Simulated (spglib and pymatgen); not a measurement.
# Sr₂TlBr₅ structure problem

Space group P2₁/c (No. 14); a = 9.3606 Å, b = 8.3520 Å, c = 13.4003 Å, α = γ = 90.00°, β = 90.11°

```csv
atom,site,symmetry,x,y,z
Sr,4e,1,0.0012,0.4748,0.1784
Sr,4e,1,0.2499,0.4294,0.4944
Tl,4e,1,0.5058,0.4681,0.1708
Br,4e,1,0.5363,0.3346,0.4067
Br,4e,1,0.7805,0.1676,0.1834
Br,4e,1,0.2298,0.1919,0.2173
Br,4e,1,0.2193,0.0447,0.4976
Br,4e,1,0.0405,0.8375,0.0992
```

Primitive lattice vectors (Å):
```
 9.3606   0.0000   0.0000
 0.0000   8.3520   0.0000
-0.0257   0.0000  13.4003
```

Task: Compute the reciprocal basis b1, b2, b3 (a_i·b_j = 2π δ_ij).

Result: rows in 1/Å:
```
0.6712  0.0000  0.0013
0.0000  0.7523  0.0000
0.0000  0.0000  0.4689
```

Zone volume 0.2368 Å⁻³.

Task: How many irreducible k-points remain of a Γ-centred 4×4×2 mesh, with time reversal?

Result: 18 of 32.

The structure is the DFT-relaxed one (GGA, GGA+U or r2SCAN) of Materials Project entry mp-1208773. Analysis: spglib and pymatgen, 0.01 Å.
